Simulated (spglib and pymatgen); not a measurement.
Simulated powder pattern, Co Kα, λ = 1.79026 Å (kinematic, ideal powder, no thermal factors, no anomalous dispersion; the 14 strongest lines at most, above 1 %, up to 2θ = 90°):

```csv
2θ (°),I/Imax (%)
20.82,8.1
22.37,22
25.45,100
35.32,20
37.25,11
43.05,15
52.27,19
57.67,24
60.33,13
65.93,8.6
67.17,7.8
74.71,6.2
85.01,7.6
86.58,4.4
```

Problem. Which structure gives this pattern?
A. Ca(Mo3S4)2, R-3, hexagonal axes (No. 148), a = b = 9.2354 Å, c = 11.3903 Å, α = β = 90.00°, γ = 120.00°
B. Cs2CaF4, I4/mmm (No. 139), a = b = 4.4985 Å, c = 14.8330 Å, α = β = γ = 90.00°
C. Ca(Mo3S4)2, P-1 (No. 2), a = 6.4843 Å, b = 6.5750 Å, c = 6.6118 Å, α = 89.94°, β = 89.60°, γ = 88.96°
D. CaMoF6, R-3, hexagonal axes (No. 148), a = b = 5.6054 Å, c = 14.8630 Å, α = β = 90.00°, γ = 120.00°

Solution. D, CaMoF6, R-3, hexagonal axes (No. 148), a = b = 5.6054 Å, c = 14.8630 Å, α = β = 90.00°, γ = 120.00°

Other candidates: Ca(Mo3S4)2, DFT-relaxed, Materials Project mp-8530; Cs2CaF4, DFT-relaxed, Materials Project mp-15157; Ca(Mo3S4)2, DFT-relaxed, Materials Project mp-1104194.

Structure: Materials Project mp-1401355, relaxed with DFT. Analysis: spglib and pymatgen, 0.01 Å.
